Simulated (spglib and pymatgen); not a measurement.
Consider the following.

```cif
data_CuGa3Y
_chemical_formula_sum 'Y1 Ga3 Cu1'
_space_group_name_H-M_alt 'P 1'
_space_group_IT_number 1
_cell_length_a 6.05081
_cell_length_b 6.05081
_cell_length_c 6.05081
_cell_angle_alpha 140.892
_cell_angle_beta 140.892
_cell_angle_gamma 56.502
loop_
_space_group_symop_operation_xyz
  'x, y, z'
loop_
_atom_site_label
_atom_site_type_symbol
_atom_site_fract_x
_atom_site_fract_y
_atom_site_fract_z
_atom_site_occupancy
Y1 Y 0.00000 0.00000 0.00000 1
Ga1 Ga 0.61363 0.61363 0.00000 1
Ga2 Ga 0.38637 0.38637 0.00000 1
Ga3 Ga 0.75000 0.25000 0.50000 1
Cu1 Cu 0.25000 0.75000 0.50000 1
```

Q: Reduce this cell to its standard setting and name the space group.

A: Tetragonal, point group -42m, Pearson symbol tI10; the primitive cell holds 5 atoms. Sites, in one of the equivalent choices of origin:

Space group I-4m2 (No. 119); a = b = 4.0504 Å, c = 10.6601 Å, α = β = γ = 90.00°

| atom | site | symmetry | x | y | z |
|---|---|---|---|---|---|
| Y | 2a | -4m2 | 0.0000 | 0.0000 | 0.0000 |
| Ga | 4e | 2mm. | 0.0000 | 0.0000 | 0.3864 |
| Ga | 2c | -4m2 | 0.0000 | 0.5000 | 0.2500 |
| Cu | 2d | -4m2 | 0.5000 | 0.0000 | 0.2500 |

The structure is the DFT-relaxed one (GGA, GGA+U or r2SCAN) of Materials Project entry mp-1215945. Worked out with spglib and pymatgen to 0.01 Å.
